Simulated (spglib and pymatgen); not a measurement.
# GdZnIn in P6₃/mmc

Space group P6₃/mmc (No. 194); a = 4.693 Å, b = 4.693 Å, c = 7.209 Å, α = 90.00°, β = 90.00°, γ = 120.00°

| atom | site | symmetry | x | y | z |
|---|---|---|---|---|---|
| Gd | 2a | -3m. | 0.0000 | 0.0000 | 0.0000 |
| Zn | 2d | -6m2 | 0.6667 | 0.3333 | 0.2500 |
| In | 2c | -6m2 | 0.3333 | 0.6667 | 0.2500 |

In the conventional cell, repeated periodically, the In atom at (0.3333, 0.6667, 0.2500) of the first cell is removed; no atom relaxes.

### Question
Which space group has the crystal after this change?

### Answer
Hexagonal, point group -6m2 (order 12, from 24), Pearson symbol hP5. (No energy is implied.) Sites in one of the equivalent settings:

Space group P-6m2 (No. 187); a = b = 4.693 Å, c = 7.209 Å, α = β = 90.00°, γ = 120.00°

| atom | site | symmetry | x | y | z |
|---|---|---|---|---|---|
| Gd | 2g | 3m. | 0.0000 | 0.0000 | 0.2500 |
| Zn | 1d | -6m2 | 0.3333 | 0.6667 | 0.5000 |
| Zn | 1e | -6m2 | 0.6667 | 0.3333 | 0.0000 |
| In | 1f | -6m2 | 0.6667 | 0.3333 | 0.5000 |

Structure: Materials Project mp-1018711, relaxed with DFT. Worked out with spglib and pymatgen to 0.01 Å.
